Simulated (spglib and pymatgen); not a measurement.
**SrIn₄Pt: a form to analyse**

```cif
data_In16Pt4Sr4
_chemical_formula_sum 'Sr4 In16 Pt4'
_space_group_name_H-M_alt 'Cmcm'
_space_group_IT_number 63
_space_group_name_Hall '-C 2c 2'
_cell_length_a 4.58370
_cell_length_b 17.15912
_cell_length_c 7.53505
_cell_angle_alpha 90.000
_cell_angle_beta 90.000
_cell_angle_gamma 90.000
loop_
_atom_site_label
_atom_site_type_symbol
_atom_site_symmetry_multiplicity
_atom_site_Wyckoff_symbol
_atom_site_fract_x
_atom_site_fract_y
_atom_site_fract_z
_atom_site_occupancy
Sr1 Sr 4 c 0.00000 0.12584 0.25000 1
In1 In 8 f 0.00000 0.31552 0.04962 1
In2 In 4 b 0.00000 0.50000 0.00000 1
In3 In 4 c 0.00000 0.06787 0.75000 1
Pt1 Pt 4 c 0.00000 0.22444 0.75000 1
```

### Question
Compute the powder pattern for Cu Kα radiation (λ = 1.54184 Å).

### Answer
Simulated powder pattern, Cu Kα, λ = 1.54184 Å (kinematic, ideal powder, no thermal factors, no anomalous dispersion; the 30 strongest lines at most, above 1 %, up to 2θ = 90°):

```csv
2θ (°),I/Imax (%),hkl
10.31,44,(020)
15.65,22,(021)
20.71,9.9,(040)
23.30,16,(111)
27.61,8.4,(131)
31.17,100,(112)
32.59,27,(150)
33.52,34,(061)
34.58,16,(132)
34.76,53,(151)
39.31,49,(200)
39.56,38,(062)
40.64,29,(152)
41.33,37,(113)
41.79,12,(170)
44.05,8.6,(133)
48.31,17,(004)
49.15,8.1,(153)
52.60,19,(261)
57.00,25,(262)
62.94,16,(1 11 0)
63.98,14,(204)
65.75,7.9,(174)
66.23,11,(312)
68.35,7.4,(351)
71.39,9.7,(155)
76.69,7.1,(0 12 3)+(026)
83.11,8.0,(1 11 4)
83.97,8.1,(265)
89.77,10.0,(2 12 3)+(226)
```

Coordinates from mp-21124 of the Materials Project (computed, not measured). Worked out with spglib and pymatgen to 0.01 Å.
